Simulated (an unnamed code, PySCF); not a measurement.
Process, species as SMILES: CC(C)C=O → [CH2]C(C)C=O + H atom (the C-H bond at the site shown breaks; other sites are not compared here)
Structures are relaxed separately at B3LYP-D3(BJ)/def2-TZVP in the unnamed code, one conformer each, not searched for the lowest.

Quantity: bond dissociation energy (0 K, with B3LYP-D3(BJ) harmonic zero-point energies from PySCF), in kcal/mol. Valence correlation only, unless marked. UHF or UKS for open shells. Spin-orbit coupling is left out. Non-relativistic. CBS(X,Y): correlation extrapolated as X^-3; Hartree-Fock from the larger set. [CCSD(T)-MP2]/basis is that difference in the basis named.

| level | program | bond dissociation energy (kcal/mol) |
|---|---|---|
| HF-D3(BJ)/def2-TZVPD | PySCF + dftd3 | … |
| BLYP/def2-TZVPD | unnamed code | 95.9 |
| revPBE-D3(BJ)/def2-TZVPD | unnamed code + dftd3 | … |
| B3LYP/def2-TZVPD | unnamed code | 97.6 |
| PBE0-D4/def2-TZVP | unnamed code + dftd4 | 96.4 |
| r2SCAN0-D4/def2-TZVPD | unnamed code + dftd4 | 94.9 |
| RI-MP2/CBS(cc-pVTZ,cc-pVQZ)+[CCSD(T)-MP2]/cc-pVTZ | unnamed code | … |

Question: Complete the blanks.

Answer: 
- HF-D3(BJ)/def2-TZVPD, bond dissociation energy (kcal/mol): 76.7
- revPBE-D3(BJ)/def2-TZVPD, bond dissociation energy (kcal/mol): 95.1
- RI-MP2/CBS(cc-pVTZ,cc-pVQZ)+[CCSD(T)-MP2]/cc-pVTZ, bond dissociation energy (kcal/mol): 101.1
